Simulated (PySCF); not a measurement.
These are PBE-D3(BJ)/def2-TZVP // PBE-D3(BJ)/def2-SVP in PySCF 2.14.0 values and carry that method's errors. All species are isolated molecules in the gas phase. One relaxed conformer stands for a flexible species; it need not be the lowest. 

Reference species: [Zr(OCH3)4] (neutral, multiplicity 1).

| Item | Result |
|---|---|
| charge on the central atom (Mulliken) | 1.51 e |
| HOMO | -6.02 eV |
| mean distance from the central atom to its bonded neighbours | 1.945 Å |
| coordination number | 4 |

Changed species: [Zr(OCH3)(SH)3] (3 of 4 OCH3 replaced by SH; the reference has 0 of 4 OCH3 replaced by SH).

Task: Give the shifts of the charge on the central atom (Mulliken), HOMO, mean distance from the central atom to its bonded neighbours and coordination number.

Result: the charge on the central atom (Mulliken) falls by 0.43 e, to 1.08 e; the HOMO falls by 0.26 eV, to -6.28 eV; the mean distance from the central atom to its bonded neighbours rises by 0.374 Å, to 2.319 Å; the coordination number is nearly the same.
